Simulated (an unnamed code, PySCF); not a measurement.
Potential energy surface of CH₂, triplet: symmetric bend, bond length relaxed. Scanned: H-C-H angle. Other coordinates (C-H bond length) were minimised at PBE0/def2-TZVP. Each profile is relative to its own lowest point.

| a / ° | A | B | C |
|---|---|---|---|
| 170.61 | 0.193 | 0.154 | 0.297 |
| 164.22 | 0.158 | 0.126 | 0.250 |
| 154.99 | 0.093 | 0.071 | 0.160 |
| 148.68 | 0.048 | 0.034 | 0.097 |
| 140.64 | 0.006 | 0.000 | 0.033 |
| 130.24 | 0.000 | 0.003 | 0.000 |
| 124.78 | 0.027 | 0.035 | 0.015 |
| 114.83 | 0.145 | 0.164 | 0.112 |
| 108.79 | 0.266 | 0.293 | 0.221 |
| 100.83 | 0.489 | 0.532 | 0.431 |
| 93.19 | 0.779 | 0.843 | 0.708 |
| 84.95 | 1.182 | 1.279 | 1.101 |
| 78 | 1.602 | 1.734 | 1.514 |
| 66.65 | 2.461 | 2.664 | 2.373 |

Energies in eV.

Task: Assign the columns to these levels of theory: CASSCF(6,6)/def2-SVP in the unnamed code; unrestricted B3LYP/LANL2DZ run with PySCF; unrestricted B3LYP/def2-SVP run with the unnamed code.

Result: A is UKS-B3LYP/def2-SVP; B is UKS-B3LYP/LANL2DZ; C is CASSCF(6,6)/def2-SVP.

The scan ran from 180.0 to 60.0; beyond the range shown the relaxed coordinates jump or full CI changes its symmetry label.
